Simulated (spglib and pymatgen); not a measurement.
```cif
data_S12Ta6V2
_chemical_formula_sum 'Ta6 V2 S12'
_space_group_name_H-M_alt 'P6322'
_space_group_IT_number 182
_space_group_name_Hall 'P 6c 2c'
_cell_length_a 5.76917
_cell_length_b 5.76917
_cell_length_c 12.26902
_cell_angle_alpha 90.000
_cell_angle_beta 90.000
_cell_angle_gamma 120.000
loop_
_atom_site_label
_atom_site_type_symbol
_atom_site_symmetry_multiplicity
_atom_site_Wyckoff_symbol
_atom_site_fract_x
_atom_site_fract_y
_atom_site_fract_z
_atom_site_occupancy
Ta1 Ta 2 a 0.00000 0.00000 0.00000 1
Ta2 Ta 4 f 0.66667 0.33333 0.00191 1
V1 V 2 c 0.33333 0.66667 0.25000 1
S1 S 12 i 0.00159 0.33318 0.12752 1
```

### Question
How many optical modes are there at Γ, of which symmetry, and which show in IR and Raman spectra?

### Answer
Point group 622, 20 atoms in the primitive cell, 60 modes. Γ = 4A1 + 6A2 + 5B1 + 5B2 + 10E1 + 10E2. Acoustic: A2 + E1. IR active: 5A2 + 9E1. Raman active: 4A1 + 9E1 + 10E2. Silent: 5B1 + 5B2. (Labels as in phonopy's character tables, standard setting.)

Coordinates from mp-1190092 of the Materials Project (computed, not measured). Analysis: spglib and pymatgen, 0.01 Å.
